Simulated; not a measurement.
# Anchor groups on 4,4'-biphenylene between Au (111), adatom

How much does the anchor group change the conductance?

How it was computed: unnamed code, plane waves with PAW datasets, PBE, no spin-orbit coupling. The bridge and the tips are relaxed, the rest of the electrodes held; T(E) comes from matching to semi-infinite leads, and G is the program's own average at 300 K. Faces are 3×3 cells of 74 metal atoms in all. The error column is the largest term of the program's estimate.

What came out:

| ends | G (G₀) | error term of G (%) | angle between ring planes (°) |
| --- | --- | --- | --- |
| methyl sulfide ends | 0.001 | 48 | 41 |
| amine ends | 0.008 | 35 | 39 |
| direct metal-carbon ends | 0.014 | 144 | 35 |
| isocyanide ends | 0.018 | 40 | 31 |
| thiolate ends | 0.30 | 102 | 40 |

**Reading.** The conductance runs from 0.001 G₀ (methyl sulfide ends) to 0.30 G₀ (thiolate ends), 2.5 decades.

What the numbers leave out: One built geometry a row, whose anchor torsions and contact lengths can move G severalfold; rows with an error term over 50 % are rough, and junctions over 400 %, saturated chains with a gauche kink, phenylene ethynylenes twisted by over 30°, acetylide ends, chain electrodes and runs without the program's own G are left out. Semilocal functionals put frontier levels too near the Fermi level, so values are too high as a rule, most of all where a resonance reaches the Fermi level. No row is spin-polarised. Runs on some systems are kept out of this data set and are not in the table, so it may lack members of the series.

Measured cost of this study's runs, whether or not they are used above (SCF, transmission and DOS, PBE, k-mesh 4×4×1, cutoff 420 eV), all on 1 × NVIDIA GB200 (shared by up to 2 runs) with 16 threads of Arm Neoverse V2, shared host:

| formula | atoms | wall time |
| --- | --- | --- |
| H7Au37C7S | 104 | 4.3 min |
| H6Au37C6N | 100 | 8.8 min |
| H4Au37C6 | 94 | 3.8 min |
| H4Au37C7N | 98 | 3.5 min |
| H4Au37C6S | 96 | 7.6 min |
